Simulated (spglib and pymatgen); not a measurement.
Data:

```xyz
6
Lattice="0.0000 3.4725 3.4725 3.4725 0.0000 3.4725 3.4725 3.4725 0.0000" Properties=species:S:1:pos:R:3 pbc="T T T"
Y      0.0000     0.0000     0.0000
Mn     5.2087     5.2087     5.2087
Ni     2.6098     2.6098     2.6098
Ni     2.6098     4.3352     4.3352
Ni     4.3352     2.6098     4.3352
Ni     4.3352     4.3352     2.6098
```

Reduce this cell to its standard setting and name the space group.

Cubic, point group -43m, Pearson symbol cF24; the primitive cell holds 6 atoms. Sites, in one of the equivalent choices of origin:

Space group F-43m (No. 216); a = b = c = 6.9449 Å, α = β = γ = 90.00°

| atom | site | symmetry | x | y | z |
|---|---|---|---|---|---|
| Y | 4a | -43m | 0.0000 | 0.0000 | 0.0000 |
| Mn | 4c | -43m | 0.2500 | 0.2500 | 0.2500 |
| Ni | 16e | .3m | 0.6242 | 0.6242 | 0.6242 |

The structure is the DFT-relaxed one (GGA, GGA+U or r2SCAN) of Materials Project entry mp-1077362. Worked out with spglib and pymatgen to 0.01 Å.
